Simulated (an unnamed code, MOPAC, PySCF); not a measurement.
Dimer: CH5NSe (SMILES C[Se]N) (first 8 atoms) with CH4 (SMILES C); geometry from B3LYP-D3(BJ)/def2-TZVP, rigid monomers moved along the line of their centres of mass till N3···H13 is 2.53 Å.
(charge 0, multiplicity 1):
```xyz
13

C     -1.5147    -0.5755    -0.8686
Se    -1.0160    -0.3729     1.0252
N      0.7173    -1.0390     1.0469
H     -1.4872    -1.6245    -1.1563
H     -2.5343    -0.2007    -0.9625
H     -0.8530     0.0149    -1.4988
H      0.7408    -2.0110     0.7644
H      1.3270    -0.4958     0.4482
C     -0.0066    -0.0713     4.3205
H     -0.2649     0.9623     4.0923
H      0.5468    -0.1084     5.2586
H     -0.9199    -0.6579     4.4146
H      0.6019    -0.4779     3.5142
```

Monomers are frozen at their geometry in the pair; levels with a basis set take the counterpoise correction. Rows marked so take none.

Rows in 6-31G* carry no dispersion term and start afresh at each structure (6-31G* with six Cartesian d functions); the Pople sets are all-electron and without relativity. The state that AM1 reach isn't checked.

Codes used: the unnamed code with Gaussian orbitals; MOPAC for AM1 (differences of heats of formation); PySCF for 6-31G* rows.

Q: What is the computed interaction energy (r2SCAN/def2-TZVPPD)?

A: 0 kJ/mol

Q: What interaction energy does AM1 give?

A: 3 kJ/mol

Q: What is the computed interaction energy (M06-2X/6-31G* (no counterpoise))?

A: -6 kJ/mol
